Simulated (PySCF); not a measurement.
Gas-phase reaction: VOF3 + 2 F = VF5 + O

Energies from PySCF (xtb for GFN2), thermal terms from the rigid-rotor harmonic-oscillator model, ideal gas at 1 bar. † marks an energy on the PBE0/def2-TZVP geometry and frequencies; other levels use their own. MP2 and CCSD(T) freeze the core. 6-31G* has spherical d functions here. Open shells (unrestricted): F (multiplicity 2, electronic degeneracy 6), O (multiplicity 3, electronic degeneracy 9); the rest are closed-shell singlets. GFN2 has no spin-polarisation term. Spin-orbit splitting is ignored; it lowers the true energy and changes the entropy of F, O. B3LYP is the form with VWN-RPA correlation. MP2 isn't extrapolated to the basis-set limit; its ΔH°(298 K) is -33.5 kJ in def2-SVP and -57.8 kJ in def2-TZVPP. CCSD(T) isn't extrapolated to the basis-set limit; its ΔH°(298 K) is -81.1 kJ in def2-SVP and -122.9 kJ in def2-TZVPP. The harmonic model lacks anharmonicity and excited electronic states, which grow with temperature; levels with a mode under 35 cm⁻¹ are left out. Soft modes under 120 cm⁻¹ make the harmonic entropy rough for VF5. Warning, large T1 diagnostic: VF5, VOF3 (CCSD(T)/def2-SVP†).

```csv
level,"ΔE electronic, kJ","ΔH°(298 K), kJ","ΔS°(298 K), J/K","ΔG°(600 K), kJ"
B3LYP/def2-TZVP†,-167,-166,-138,-83
CCSD(T)/def2-SVP†,-83,-81,-138,1
GFN2-xTB,-23,-22,-140,61
HF/6-31G*,-85,-83,-140,1
HF/def2-TZVP†,-87,-85,-138,-3
MP2/def2-SVP†,-35,-34,-138,49
MP2/def2-TZVPP†,-59,-58,-138,25
PBE/def2-TZVP†,-199,-197,-138,-114
PBE0/def2-TZVP,-162,-160,-138,-78
ωB97M-V/def2-TZVP†,-161,-159,-138,-77
ωB97X-V/def2-TZVP†,-160,-158,-138,-76
```
ΔH° is lowest at PBE/def2-TZVP† and highest at GFN2-xTB. No reference value is set beside these.
